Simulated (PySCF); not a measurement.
CH6O3Si2, SMILES O=C[SiH2][SiH](O)O.

Geometry optimised at B3LYP-D3(BJ)/def2-SVP. This is a generated structure with no PubChem entry under its InChIKey; it may be hypothetical. The values are those of a single conformer.

These are B3LYP-D3(BJ)/def2-SVP (PySCF 2.14.0) values and carry that method's errors.

Frequencies are harmonic and unscaled.

Computed vibrational spectrum:
| mode | ν (cm⁻¹) | IR (km/mol) | moving atoms (share of kinetic energy) |
|---|---|---|---|
| 1 | 58 | 0.9 | O 60 %, H 17 %, C 14 %, Si 10 % |
| 2 | 110 | 4.8 | O 45 %, H 31 %, C 23 % |
| 3 | 140 | 1.8 | O 53 %, Si 24 %, H 21 % |
| 4 | 182 | 2.4 | O 74 %, C 11 %, H 10 % |
| 5 | 218 | 53.5 | O 46 %, H 33 %, Si 20 % |
| 6 | 242 | 31.1 | H 56 %, O 23 %, Si 20 % |
| 7 | 343 | 82.1 | O 54 %, H 25 %, Si 18 % |
| 8 | 387 | 11.7 | Si 33 %, H 32 %, O 31 % |
| 9 | 425 | 4.8 | Si 72 %, H 21 % |
| 10 | 465 | 21.7 | H 44 %, Si 37 %, O 15 % |
| 11 | 581 | 26.8 | H 69 %, C 18 %, Si 9 % |
| 12 | 604 | 18.4 | H 69 %, C 26 % |
| 13 | 660 | 106.1 | H 92 % |
| 14 | 727 | 198.8 | H 93 % |
| 15 | 784 | 66.0 | H 55 %, Si 20 %, C 16 %, O 9 % |
| 16 | 809 | 102.8 | O 51 %, H 37 %, Si 11 % |
| 17 | 861 | 46.3 | H 72 %, O 15 %, Si 12 % |
| 18 | 885 | 95.2 | H 57 %, O 26 %, Si 12 % |
| 19 | 913 | 16.3 | H 60 %, C 28 % |
| 20 | 927 | 54.3 | H 93 % |
| 21 | 951 | 174.4 | Si 43 %, O 34 %, H 23 % |
| 22 | 1046 | 245.6 | H 90 % |
| 23 | 1383 | 30.3 | H 83 %, C 10 % |
| 24 | 1752 | 124.2 | C 58 %, O 41 % |
| 25 | 2198 | 62.2 | H 97 % |
| 26 | 2220 | 95.3 | H 96 % |
| 27 | 2237 | 166.8 | H 97 % |
| 28 | 2846 | 151.0 | H 92 % |
| 29 | 3642 | 275.9 | H 94 % |
| 30 | 3849 | 86.7 | H 94 % |
